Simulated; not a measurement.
CH5AlGe, SMILES `[CH3][Ge][AlH2]` (singlet; the order of the spin states depends on the level) (charge 0, multiplicity 1). This singlet lies 0.13 eV below the relaxed triplet at the level frozen-core CCSD(T)/cc-pVTZ // B3LYP-D3(BJ)/def2-TZVP; other levels give the other order.

Calculation: PBE0/cc-pVTZ // B3LYP-D3(BJ)/def2-TZVP.

Input for the program:
```yaml
crystal:
  periodic: [false, false, false]
  atoms:
    - { symbol: C, position_ang: [-1.533976, 0.119592, 0.018339] }
    - { symbol: Ge, position_ang: [-0.326369, -1.320055, -0.749593] }
    - { symbol: Al, position_ang: [1.877501, -0.205549, -0.048517] }
    - { symbol: H, position_ang: [-2.5763, -0.100716, -0.206844] }
    - { symbol: H, position_ang: [-1.286065, 1.11138, -0.366837] }
    - { symbol: H, position_ang: [-1.40946, 0.158106, 1.104886] }
    - { symbol: H, position_ang: [2.582254, -0.53193, 1.345007] }
    - { symbol: H, position_ang: [2.672414, 0.769174, -1.029984] }
basis:
  gaussian: { orbitals: cc-pVTZ }
hamiltonian:
  xc: pbe0
```

Output:

```
Functional definition: PBE0
1172 factors; their error is unknown
mean field evaluation 1: about -64215.6414 eV, gradient 5.1e1 eV
mean field evaluation 2: about -64208.7708 eV, gradient 6.6e1 eV
mean field evaluation 4: about -64221.8846 eV, gradient 1.6e0 eV
mean field evaluation 8: about -64221.8971 eV, gradient 2.1e-2 eV
mean field evaluation 16: about -64222.1185 eV, gradient 2.4e-5 eV
mean field -64222.11848624 eV, -2360.1193230538 hartree, gradient 2.4e-5 eV, S^2 0.000000; 0 other end points of the search recorded, 0 dependent functions left out
reference -64222.11852122 eV, -2360.1193243395 hartree; 28, 28 occupied and 149, 149 virtual orbitals, 1172 factors
Total energy: -64222.11852122 eV, -2360.1193243395 hartree
```
